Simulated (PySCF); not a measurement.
Gas-phase reaction: (CH3)2SiH2 + 2 C2H4 → SiH2 + 2 C3H7 (i-propyl)

Energies from PySCF, thermal terms from the rigid-rotor harmonic-oscillator model, ideal gas at 1 bar. † marks an energy on the PBE0/def2-TZVP geometry and frequencies. MP2 freezes the core. Open shells (unrestricted): C3H7 (i-propyl) (multiplicity 2); the rest are closed-shell singlets. MP2 isn't extrapolated to the basis-set limit.

PBE/def2-TZVP† gives ΔH°(298 K) = 395 kJ.

Task: What do M06-2X/def2-TZVP†, LDA/def2-TZVP†, MP2/def2-TZVPP† give?

Result: M06-2X/def2-TZVP†: 413 kJ; LDA/def2-TZVP†: 409 kJ; MP2/def2-TZVPP†: 444 kJ. For scale, ΔH°(298 K) is 395 kJ at this level, 415 kJ at ωB97M-V/def2-TZVP†, and runs from 283 to 444 kJ over the 19 levels computed.
